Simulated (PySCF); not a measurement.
Gas-phase reaction: 3 HBr + SiBr₂ ⇌ SiH₃Br + 2 Br₂

Energies from PySCF, thermal terms from the rigid-rotor harmonic-oscillator model, ideal gas at 1 bar. Table values come from the NASA 1993 polynomials. † marks an energy on the PBE0/def2-TZVP geometry and frequencies. All species are closed-shell singlets. Br: all electrons, no relativistic terms. The table's entry may be an old estimate for SiBr₂, SiH₃Br (not checked at source).

PBE0/def2-QZVP† gives ΔH°(298 K) = 135.4 kJ.

Q: What does r2SCAN/def2-TZVP† give, and where does the table lie?

A: r2SCAN/def2-TZVP†: 138.5 kJ. Table: 145.2 kJ.
